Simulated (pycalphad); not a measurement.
All values are pycalphad results on the COST 507 light-alloy database (1999) (1 atm), not direct measurements. The data set is of 1999 and partly superseded. Kinetics are ignored, which matters at the lower temperatures.

Task: How does the equilibrium phase assembly of Al-0.3139Mg-14.49Cu (wt.%) change on cooling from 1100 K to 350 K?

Result: 
```tsv
T (K)	phases above	phases below
891.7	liquid	fcc + liquid
817.5	fcc + liquid	ALCU_THETA + fcc + liquid
814.0	ALCU_THETA + fcc + liquid	ALCU_THETA + fcc
545.5	ALCU_THETA + fcc	ALCU_THETA + fcc + SPHASE
```
Changes were sought between steps of 25 K, so a narrower field can be missed.

Database names, with the compositions (at.%) that they take in these runs: ALCU_THETA: Al 67 Cu 32; SPHASE: Al 50 Mg 25 Cu 25.
